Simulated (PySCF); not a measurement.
Gas-phase reaction: 2 GeH3 + 3 GeH2F2 → 4 GeH3F + GeF2

Energies from PySCF, thermal terms from the rigid-rotor harmonic-oscillator model, ideal gas at 1 bar. † marks an energy on the PBE0/def2-TZVP geometry and frequencies; other levels use their own. MP2 and CCSD(T) freeze the core. 6-31G* has spherical d functions here. Open shells (unrestricted): GeH3 (multiplicity 2); the rest are closed-shell singlets. Ge: all electrons, no relativistic terms. GeH3, GeH2F2: computed as isolated molecules; such fragments, hydroxides, amides, oligomers or adducts are transient or little studied in the gas. MP2 isn't extrapolated to the basis-set limit; its ΔH°(298 K) is -162.9 kJ in def2-SVP and -183.4 kJ in def2-TZVPP. CCSD(T) isn't extrapolated to the basis-set limit; its ΔH°(298 K) is -173.9 kJ in def2-SVP and -186.7 kJ in def2-TZVPP. The harmonic model lacks anharmonicity and excited electronic states, which grow with temperature; levels with a mode under 35 cm⁻¹ are left out.

| level | ΔE electronic, kJ | ΔH°(298 K), kJ | ΔS°(298 K), J/K | ΔG°(1600 K), kJ |
|---|---|---|---|---|
| BLYP/def2-TZVP† | -236 | -229 | -12 | -201 |
| CCSD(T)/def2-SVP† | -180 | -174 | -12 | -145 |
| CCSD(T)/def2-TZVPP† | -193 | -187 | -12 | -158 |
| HF/6-31G* | -125 | -118 | -11 | -92 |
| MP2/def2-TZVPP† | -190 | -183 | -12 | -155 |
| PBE/def2-SVP | -204 | -198 | -13 | -168 |
| PBE/def2-TZVP† | -215 | -208 | -12 | -180 |
| PBE0/def2-QZVP† | -195 | -189 | -12 | -160 |
| PBE0/def2-SVP† | -188 | -181 | -12 | -153 |
| r2SCAN/def2-TZVP† | -183 | -176 | -12 | -148 |
| ωB97M-V/def2-TZVP† | -216 | -209 | -12 | -181 |
ΔH° is lowest at BLYP/def2-TZVP† and highest at HF/6-31G*. No reference value is set beside these.
